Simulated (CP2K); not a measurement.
CP2K 2026.2, DFT, PBE, Gaussian and plane waves, DZVP-MOLOPT bases, GTH-PBE potentials: Te2Mo, long cell, atoms displaced (from the phase in space group 187, mp-1023935) (Mo2Te4), 6 atoms. Basis and mesh were picked for this test and aren't claimed converged.

| Property | Result |
|---|---|
| cell | 3.56, 3.56, 35.05 Å; 90, 90, 120° |
| distance to the nearest atom | 2.68 to 2.74 Å |
| task | scf |
| basis | Mo=DZVP-MOLOPT-SR-GTH-q14 Te=DZVP-MOLOPT-SR-GTH-q6 |
| GLOBAL/RUN_TYPE | ENERGY_FORCE |
| GLOBAL/PRINT_LEVEL | LOW |
| QS/METHOD | GPW |
| MGRID/CUTOFF | 400 Ry |
| MGRID/REL_CUTOFF | 50 Ry |
| SCF/SCF_GUESS | ATOMIC |
| SCF/EPS_SCF | 1e-06 |
| SCF/MAX_SCF | 150 |
| SCF/DIAGONALIZATION/ALGORITHM | STANDARD |
| SCF/MIXING/METHOD | BROYDEN_MIXING |
| SCF/MIXING/ALPHA | 0.4 |
| SCF/MIXING/NBUFFER | 8 |
| SCF/ADDED_MOS | 6 |
| SCF/SMEAR/METHOD | FERMI_DIRAC |
| SCF/SMEAR/ELECTRONIC_TEMPERATURE | [K] 300 |
| KPOINTS/SCHEME | MONKHORST-PACK 6 6 1 |
| KPOINTS/GAMMA_CENTERED | T |
| GLOBAL/PREFERRED_DIAG_LIBRARY | ELPA (default) |
| SCF/MIXING/BETA | 0.5 (default) |
| MGRID/NGRIDS | 4 (default) |
| basis functions | 104 |

```xyz
6
Lattice="3.5602 0.0000 0.0000 -1.7801 3.0833 0.0000 0.0000 0.0000 35.0481" Properties=species:S:1:pos:R:3 pbc="T T T"
Mo     0.0146     0.0260    35.0465
Mo     1.7730     3.0690    17.5466
Te    -0.0363     2.0237    15.7224
Te     0.0368     2.0432     1.7625
Te     0.0441     2.0791    33.2710
Te     0.0183     2.0929    19.3375
```

Along one axis the cell has an empty gap of 14 Å between atomic planes.

Yardstick: the run with QS/EPS_DEFAULT = 1e-16, which is not proven converged either. One run each, on a shared machine, so no times are given.

Settings tried, all else as in the reference:
- QS/EPS_DEFAULT = 1e-06
- QS/EPS_DEFAULT = 1e-10
- QS/EPS_DEFAULT = 1e-14
- QS/EPS_DEFAULT = 1e-12

Q: Sort the settings: which keep to the reference within 0.10 meV/atom in energy, 1.0 meV/Å in forces (largest component), and which don't?

A: Within it: QS/EPS_DEFAULT = 1e-14; QS/EPS_DEFAULT = 1e-12; QS/EPS_DEFAULT = 1e-10. Outside: QS/EPS_DEFAULT = 1e-06.

```
setting                 SCF iterations  energy against the reference  difference in forces (largest component)
----------------------  --------------  ----------------------------  ----------------------------------------
the reference                       21                             —                                         —
QS/EPS_DEFAULT = 1e-14              21          under 0.001 meV/atom                         under 0.001 meV/Å
QS/EPS_DEFAULT = 1e-12              21          under 0.001 meV/atom                              0.0030 meV/Å
QS/EPS_DEFAULT = 1e-10              21          under 0.001 meV/atom                              0.0023 meV/Å
QS/EPS_DEFAULT = 1e-06              22                −0.41 meV/atom                                0.87 meV/Å
```

Total energies are compared; such shifts often cancel in part in energy differences. The tolerance is a choice made for this comparison.
